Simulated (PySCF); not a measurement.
Gas-phase reaction: 2 WF₆ + 3 H₂O₂ = 2 WOF₄ + 2 HO₂ + 4 HF

Energies from PySCF (xtb for GFN2), thermal terms from the rigid-rotor harmonic-oscillator model, ideal gas at 1 bar. S°(298 K) at PBE0/def2-TZVP differs from the NASA 1993 table for H₂O₂ (-8 J/mol/K); whether the harmonic model or the table's entry is off was not settled. † marks an energy on the PBE0/def2-TZVP geometry and frequencies; other levels use their own. MP2 freezes the core. Open shells (unrestricted): HO₂ (multiplicity 2); the rest are closed-shell singlets. GFN2 has no spin-polarisation term. B3LYP is the form with VWN-RPA correlation. W: scalar-relativistic def2 core potential, no spin-orbit coupling. No R ln 2 is added for the mirror-image form of H₂O₂. MP2 isn't extrapolated to the basis-set limit; its ΔH°(298 K) is -27.0 kJ in def2-SVP and -39.3 kJ in def2-TZVPP. The harmonic model lacks anharmonicity and excited electronic states, which grow with temperature; levels with a mode under 35 cm⁻¹ are left out. Internal rotation in H₂O₂ is treated as a harmonic vibration of one conformer, which makes the entropy rough. Soft modes under 120 cm⁻¹ make the harmonic entropy rough for WOF₄. Warning, point group unlike the PBE0 one: H₂O₂ (GFN2-xTB).

```csv
level,"ΔE electronic, kJ","ΔH°(298 K), kJ","ΔS°(298 K), J/K","ΔG°(800 K), kJ"
B3LYP/def2-TZVP†,62,30,448,-329
GFN2-xTB,1235,1206,416,875
M06-2X/def2-TZVP†,61,30,448,-330
MP2/def2-SVP†,4,-27,448,-386
MP2/def2-TZVPP†,-8,-39,448,-399
PBE/def2-TZVP†,93,61,448,-298
PBE0/def2-QZVP†,56,25,448,-335
PBE0/def2-SVP†,124,92,448,-267
r2SCAN/def2-TZVP†,110,79,448,-281
LDA/def2-TZVP†,238,206,448,-153
```
ΔH° is lowest at MP2/def2-TZVPP† and highest at GFN2-xTB. No reference value is set beside these.
